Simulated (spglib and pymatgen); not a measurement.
Space group P-6m2 (No. 187); a = 5.343 Å, b = 5.343 Å, c = 4.029 Å, α = 90.00°, β = 90.00°, γ = 120.00°

| atom | site | symmetry | x | y | z |
|---|---|---|---|---|---|
| Pr | 1a | -6m2 | 0.0000 | 0.0000 | 0.0000 |
| Al | 1c | -6m2 | 0.3333 | 0.6667 | 0.0000 |
| Cu | 1e | -6m2 | 0.6667 | 0.3333 | 0.0000 |
| Cu | 3k | mm2 | 0.5009 | 0.0018 | 0.5000 |

In a 2×2×2 supercell of the conventional cell, repeated periodically, the Cu atom at (0.6667, 0.3333, 0.0000) of the first cell is replaced by Sc; no atom relaxes.

### Question
What space group results, and how do the sites split?

### Answer
Hexagonal, point group -6m2 (order 12, from 12), Pearson symbol hP48. Sites in one of the equivalent settings:

Space group P-6m2 (No. 187); a = b = 10.686 Å, c = 8.058 Å, α = β = 90.00°, γ = 120.00°

```csv
atom,site,symmetry,x,y,z
Pr,3j,mm2,0.1667,0.3333,0.0000
Pr,3k,mm2,0.1667,0.3333,0.5000
Pr,1e,-6m2,0.6667,0.3333,0.0000
Pr,1f,-6m2,0.6667,0.3333,0.5000
Al,3j,mm2,0.3333,0.1667,0.0000
Al,3k,mm2,0.3333,0.1667,0.5000
Al,1c,-6m2,0.3333,0.6667,0.0000
Al,1d,-6m2,0.3333,0.6667,0.5000
Sc,1a,-6m2,0.0000,0.0000,0.0000
Cu,1b,-6m2,0.0000,0.0000,0.5000
Cu,3j,mm2,0.0000,0.5000,0.0000
Cu,3k,mm2,0.5000,0.5000,0.5000
Cu,6n,.m.,0.1657,0.0829,0.2500
Cu,12o,1,0.4171,0.0829,0.2500
Cu,6n,.m.,0.1657,0.5829,0.2500
```

The structure is the DFT-relaxed one (GGA, GGA+U or r2SCAN) of Materials Project entry mp-1219691. By spglib and pymatgen, symprec 0.01 Å.
